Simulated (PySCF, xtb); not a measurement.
Al(AsH2)(F)(Me) (CH5AlAsF), SMILES [CH3][Al]([AsH2])[F].

Harmonic wavenumbers (cm⁻¹) from GFN2-xTB run with xtb at its own minimum, in rising order: 46, 64, 85, 134, 165, 314, 462, 494, 549, 564, 633, 757, 991, 1300, 1450, 1456, 1815, 1824, 2919, 2932, 2936.

What does PySCF with PBE-D3(BJ)/def2-SVP give at its own minimum? (Estimate from the structure and the level; the computed values follow.)

32, 75, 120, 168, 180, 310, 456, 533, 617, 631, 667, 835, 952, 1159, 1371, 1374, 2113, 2134, 2966, 3059, 3079. Paired by order, the mean absolute difference is 80 cm⁻¹ and the zero-point energies are 31.3 and 32.6 kcal/mol.
